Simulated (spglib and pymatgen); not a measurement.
Space group R3c, hexagonal axes (No. 161); a = 5.560 Å, b = 5.560 Å, c = 13.396 Å, α = 90.00°, β = 90.00°, γ = 120.00°

```csv
atom,site,symmetry,x,y,z
Ca,6a,3.,0.0000,0.0000,0.2350
Tc,6a,3.,0.0000,0.0000,0.4950
O,18b,1,0.0832,0.3304,0.0805
```

Q: Treat the ions as point charges Ca +2, Tc +4, O -2: what are the Madelung potentials and the lattice sum per formula unit?

A: Ewald energy -180.34 eV per CaTcO3 (-17400 kJ/mol). Potentials: Ca (6a) -21.17 V, Tc (6a) -44.02 V, O (18b) 23.71 V (zero of potential: the cell average). This is the point-charge term alone, without repulsion, polarisation or covalency.

The structure is the DFT-relaxed one (GGA, GGA+U or r2SCAN) of Materials Project entry mp-998543. (spglib and pymatgen; tolerance 0.01 Å.)
